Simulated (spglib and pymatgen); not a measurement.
# Lu₃Co₂Si₃: a form to analyse

Data:

```
CELL_PARAMETERS angstrom
      2.02595    -5.02318     0.00000
      2.02595     5.02318     0.00000
      0.00000     0.00000    13.32482
ATOMIC_POSITIONS crystal
  Lu 0.13559 0.86441 0.25000
  Lu 0.86441 0.13559 0.75000
  Lu 0.41683 0.58317 0.11122
  Lu 0.58317 0.41683 0.88878
  Lu 0.58317 0.41683 0.61122
  Lu 0.41683 0.58317 0.38878
  Co 0.28933 0.71067 0.58413
  Co 0.71067 0.28933 0.41587
  Co 0.71067 0.28933 0.08413
  Co 0.28933 0.71067 0.91587
  Si 0.83112 0.16888 0.25000
  Si 0.16888 0.83112 0.75000
  Si 0.11810 0.88190 0.03944
  Si 0.88190 0.11810 0.96056
  Si 0.88190 0.11810 0.53944
  Si 0.11810 0.88190 0.46056
```

Question: Determine the space group and list the independent atoms.

Answer: Orthorhombic, point group mmm, Pearson symbol oS32; the primitive cell holds 16 atoms. Sites, in one of the equivalent choices of origin:

Space group Cmcm (No. 63); a = 4.0519 Å, b = 10.0464 Å, c = 13.3248 Å, α = β = γ = 90.00°

```json
[
 {"atom": "Lu", "site": "4c", "symmetry": "m2m", "x": "0.0000", "y": "0.1356", "z": "0.2500"},
 {"atom": "Lu", "site": "8f", "symmetry": "m..", "x": "0.0000", "y": "0.4168", "z": "0.1112"},
 {"atom": "Co", "site": "8f", "symmetry": "m..", "x": "0.0000", "y": "0.7107", "z": "0.0841"},
 {"atom": "Si", "site": "4c", "symmetry": "m2m", "x": "0.0000", "y": "0.1689", "z": "0.7500"},
 {"atom": "Si", "site": "8f", "symmetry": "m..", "x": "0.0000", "y": "0.1181", "z": "0.0394"}
]
```

The structure is the DFT-relaxed one (GGA, GGA+U or r2SCAN) of Materials Project entry mp-1210815. Worked out with spglib and pymatgen to 0.01 Å.
